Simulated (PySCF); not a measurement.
Gas-phase reaction: 2 GeH₂ + O₂ → 2 GeO + 2 H₂

Computed with PySCF (xtb for GFN2) and rigid-rotor harmonic-oscillator thermochemistry at 1 bar. † marks an energy on the PBE0/def2-TZVP geometry and frequencies; other levels use their own. CCSD(T) freezes the core. 6-31G* has spherical d functions here. Open shells (unrestricted): O₂ (multiplicity 3); the rest are closed-shell singlets. GFN2 has no spin-polarisation term. Ge: all electrons, no relativistic terms. GeH₂: computed as isolated molecules; such fragments, hydroxides, amides, oligomers or adducts are transient or little studied in the gas. CCSD(T) isn't extrapolated to the basis-set limit; its ΔH°(298 K) is -509.4 kJ in def2-SVP and -546.6 kJ in def2-TZVPP. The harmonic model lacks anharmonicity and excited electronic states, which grow with temperature; levels with a mode under 35 cm⁻¹ are left out. Warning, large T1 diagnostic: GeO (CCSD(T)/def2-SVP†).

ΔH° and ΔS° at 298 K: CCSD(T)/def2-SVP† -509 kJ, 63 J/K; GFN2-xTB -820 kJ, 63 J/K; HF/6-31G* -311 kJ, 62 J/K.

Question: With the heat capacities included, give log10 K (1 bar) at 500, 1400, 1600, 1800, 2000 K from CCSD(T)/def2-SVP†, GFN2-xTB, HF/6-31G*.

Answer: 
```csv
T (K),CCSD(T)/def2-SVP†,GFN2-xTB,HF/6-31G*
500,56.6,89.0,35.9
1400,22.7,34.2,15.4
1600,20.4,30.4,14.0
1800,18.6,27.4,12.8
2000,17.1,25.0,11.9
```
